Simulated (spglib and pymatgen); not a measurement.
# La$_{3}$Rh$_{2}$ in R-3

Space group R-3, hexagonal axes (No. 148); a = b = 8.9527 Å, c = 17.1864 Å, α = β = 90.00°, γ = 120.00°

```
atom  site  symmetry       x       y       z
----  ----  --------  ------  ------  ------
La      3a       -3.  0.0000  0.0000  0.0000
La      6c        3.  0.0000  0.0000  0.2027
La     18f         1  0.0692  0.4212  0.2596
Rh     18f         1  0.3137  0.0524  0.0959
```

Q: Generate every atomic position in the conventional cell.

A: 45 atoms, in fractional coordinates:

| atom | x | y | z |
|---|---|---|---|
| La | 0.0000 | 0.0000 | 0.0000 |
| La | 0.3333 | 0.6667 | 0.6667 |
| La | 0.6667 | 0.3333 | 0.3333 |
| La | 0.0000 | 0.0000 | 0.2027 |
| La | 0.0000 | 0.0000 | 0.7973 |
| La | 0.3333 | 0.6667 | 0.4640 |
| La | 0.3333 | 0.6667 | 0.8694 |
| La | 0.6667 | 0.3333 | 0.1306 |
| La | 0.6667 | 0.3333 | 0.5360 |
| La | 0.0187 | 0.2641 | 0.5929 |
| La | 0.0692 | 0.4212 | 0.2596 |
| La | 0.0879 | 0.6853 | 0.0737 |
| La | 0.2455 | 0.9813 | 0.5929 |
| La | 0.2641 | 0.2455 | 0.4071 |
| La | 0.3147 | 0.4025 | 0.0737 |
| La | 0.3520 | 0.9308 | 0.2596 |
| La | 0.4025 | 0.0879 | 0.9263 |
| La | 0.4212 | 0.3520 | 0.7404 |
| La | 0.5788 | 0.6480 | 0.2596 |
| La | 0.5975 | 0.9121 | 0.0737 |
| La | 0.6480 | 0.0692 | 0.7404 |
| La | 0.6853 | 0.5975 | 0.9263 |
| La | 0.7359 | 0.7545 | 0.5929 |
| La | 0.7545 | 0.0187 | 0.4071 |
| La | 0.9121 | 0.3147 | 0.9263 |
| La | 0.9308 | 0.5788 | 0.7404 |
| La | 0.9813 | 0.7359 | 0.4071 |
| Rh | 0.0196 | 0.6143 | 0.5708 |
| Rh | 0.0524 | 0.7387 | 0.9041 |
| Rh | 0.0720 | 0.3530 | 0.7626 |
| Rh | 0.2613 | 0.3137 | 0.9041 |
| Rh | 0.2809 | 0.9280 | 0.7626 |
| Rh | 0.3137 | 0.0524 | 0.0959 |
| Rh | 0.3530 | 0.2809 | 0.2374 |
| Rh | 0.3857 | 0.4054 | 0.5708 |
| Rh | 0.4054 | 0.0196 | 0.4292 |
| Rh | 0.5946 | 0.9804 | 0.5708 |
| Rh | 0.6143 | 0.5946 | 0.4292 |
| Rh | 0.6470 | 0.7191 | 0.7626 |
| Rh | 0.6863 | 0.9476 | 0.9041 |
| Rh | 0.7191 | 0.0720 | 0.2374 |
| Rh | 0.7387 | 0.6863 | 0.0959 |
| Rh | 0.9280 | 0.6470 | 0.2374 |
| Rh | 0.9476 | 0.2613 | 0.0959 |
| Rh | 0.9804 | 0.3857 | 0.4292 |

Structure: Materials Project mp-1104495, relaxed with DFT. Analysis: spglib and pymatgen, 0.01 Å.
